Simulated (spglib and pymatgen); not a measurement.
A powder of V₃Sb₂ is trigonal.

Simulated powder pattern, Cu Kα, λ = 1.54184 Å (kinematic, ideal powder, no thermal factors, no anomalous dispersion; the 18 strongest lines at most, above 1 %, up to 2θ = 90°):

```tsv
2θ (°)	I/Imax (%)
25.62	60
28.86	57
32.53	80
35.19	27
38.01	31
39.92	62
41.86	100
42.31	13
44.04	95
52.40	41
53.99	13
55.80	16
58.04	15
68.13	35
72.26	16
72.76	15
76.88	18
81.98	41
```

Q: Assign Miller indices and find the cell.

A: Centring R, a = b = 5.505 Å, c = 20.327 Å, α = β = 90.00°, γ = 120.00°. Lines: 25.62° (1 0 -1 4), 28.86° (0 1 -1 5), 32.53° (1 1 -2 0), 35.19° (1 1 -2 3), 38.01° (0 2 -2 1), 39.92° (0009), 41.86° (0 2 -2 4), 42.31° (1 1 -2 6), 44.04° (2 0 -2 5), 52.40° (1 1 -2 9), 53.99° (2 1 -3 4), 55.80° (1 2 -3 5), 58.04° (3 0 -3 0), 68.13° (2 2 -4 0), 72.26° (0 2 -2 13), 72.76° (3 0 -3 9)+(0 3 -3 9), 76.88° (2 0 -2 14), 81.98° (2 2 -4 9). The structure behind the pattern has space group R-3m, hexagonal axes (No. 166); the lines alone need not fix it.

The structure is the DFT-relaxed one (GGA, GGA+U or r2SCAN) of Materials Project entry mp-29617. Analysis: spglib and pymatgen, 0.01 Å.
